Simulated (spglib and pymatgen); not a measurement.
Space group P4/ncc, origin choice 1 (No. 130); a = 8.595 Å, b = 8.595 Å, c = 12.819 Å, α = 90.00°, β = 90.00°, γ = 90.00°

```csv
atom,site,symmetry,x,y,z
Tl,16g,1,0.3531,0.3450,0.0978
Tl,4c,4..,0.0000,0.5000,0.2443
Se,4c,4..,0.5000,0.0000,0.0027
Se,8f,..2,0.1581,0.1581,0.2500
```

All Tl atoms are moved by 0.15 Å along [110], the rest is kept.

Question: Which space group has the crystal after this change?

Answer: Orthorhombic, point group mm2 (order 4, from 16), Pearson symbol oS64. (No energy is implied.) Sites in one of the equivalent settings:

Space group Aea2 (No. 41); a = 12.8188 Å, b = c = 12.1545 Å, α = β = γ = 90.00°

| atom | site | symmetry | x | y | z |
|---|---|---|---|---|---|
| Tl | 8b | 1 | 0.1522 | 0.1509 | 0.0082 |
| Tl | 8b | 1 | 0.3478 | 0.0041 | 0.1633 |
| Tl | 8b | 1 | 0.3478 | 0.3491 | 0.0164 |
| Tl | 8b | 1 | 0.3478 | 0.4959 | 0.3614 |
| Tl | 8b | 1 | 0.0057 | 0.2500 | 0.2623 |
| Se | 8b | 1 | 0.2527 | 0.2500 | 0.2500 |
| Se | 4a | ..2 | 0.0000 | 0.0000 | 0.8419 |
| Se | 8b | 1 | 0.0000 | 0.3419 | 0.0000 |
| Se | 4a | ..2 | 0.0000 | 0.0000 | 0.1581 |

Structure: Materials Project mp-21657, relaxed with DFT. By spglib and pymatgen, symprec 0.01 Å.
